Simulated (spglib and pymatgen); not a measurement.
# TmCuSn in P6₃/mmc

```cif
data_Cu2Sn2Tm2
_chemical_formula_sum 'Tm2 Cu2 Sn2'
_space_group_name_H-M_alt 'P63/mmc'
_space_group_IT_number 194
_space_group_name_Hall '-P 6c 2c'
_cell_length_a 4.45744
_cell_length_b 4.45744
_cell_length_c 7.27862
_cell_angle_alpha 90.000
_cell_angle_beta 90.000
_cell_angle_gamma 120.000
loop_
_atom_site_label
_atom_site_type_symbol
_atom_site_symmetry_multiplicity
_atom_site_Wyckoff_symbol
_atom_site_fract_x
_atom_site_fract_y
_atom_site_fract_z
_atom_site_occupancy
Tm1 Tm 2 a 0.00000 0.00000 0.00000 1
Cu1 Cu 2 c 0.33333 0.66667 0.25000 1
Sn1 Sn 2 d 0.66667 0.33333 0.25000 1
```

Question: Decompose the zone-centre vibrations into irreducible representations and say which are IR or Raman active.

Answer: Point group 6/mmm, 6 atoms in the primitive cell, 18 modes. Γ = 2B1g + 2E2g + 3A2u + B2u + 3E1u + E2u. Acoustic: A2u + E1u. IR active: 2A2u + 2E1u. Raman active: 2E2g. Silent: 2B1g + B2u + E2u. (Labels as in phonopy's character tables, standard setting.)

Coordinates from mp-1077167 of the Materials Project (computed, not measured). Analysis: spglib and pymatgen, 0.01 Å.
